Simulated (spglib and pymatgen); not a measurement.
Space group P-1 (No. 2); a = 4.087 Å, b = 4.089 Å, c = 10.956 Å, α = 81.93°, β = 89.34°, γ = 89.99°

| atom | site | symmetry | x | y | z |
|---|---|---|---|---|---|
| Sn | 2i | 1 | 0.2577 | 0.3038 | 0.3656 |
| S | 2i | 1 | 0.2469 | 0.2124 | 0.6004 |

Task: List all atoms of the conventional cell.

Result: 4 atoms, in fractional coordinates:

| atom | x | y | z |
|---|---|---|---|
| Sn | 0.2577 | 0.3038 | 0.3656 |
| Sn | 0.7423 | 0.6962 | 0.6344 |
| S | 0.2469 | 0.2124 | 0.6004 |
| S | 0.7531 | 0.7876 | 0.3996 |

The structure is the DFT-relaxed one (GGA, GGA+U or r2SCAN) of Materials Project entry mp-727322. (spglib and pymatgen; tolerance 0.01 Å.)
